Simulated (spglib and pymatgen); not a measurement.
# SrAl2 in Imma

Space group Imma (No. 74); a = 4.8080 Å, b = 7.9219 Å, c = 7.9053 Å, α = β = γ = 90.00°

```
atom  site  symmetry       x       y       z
----  ----  --------  ------  ------  ------
Sr      4e       mm2  0.0000  0.2500  0.4497
Al      8h       m..  0.0000  0.5685  0.1606
```

### Question
How many optical modes are there at Γ, of which symmetry, and which show in IR and Raman spectra?

### Answer
Point group mmm, 6 atoms in the primitive cell, 18 modes. Γ = 3Ag + B1g + 2B2g + 3B3g + Au + 3B1u + 3B2u + 2B3u. Acoustic: B1u + B2u + B3u. IR active: 2B1u + 2B2u + B3u. Raman active: 3Ag + B1g + 2B2g + 3B3g. Silent: Au. (Labels as in phonopy's character tables, standard setting.)

The structure is the DFT-relaxed one (GGA, GGA+U or r2SCAN) of Materials Project entry mp-22318. (spglib and pymatgen; tolerance 0.01 Å.)
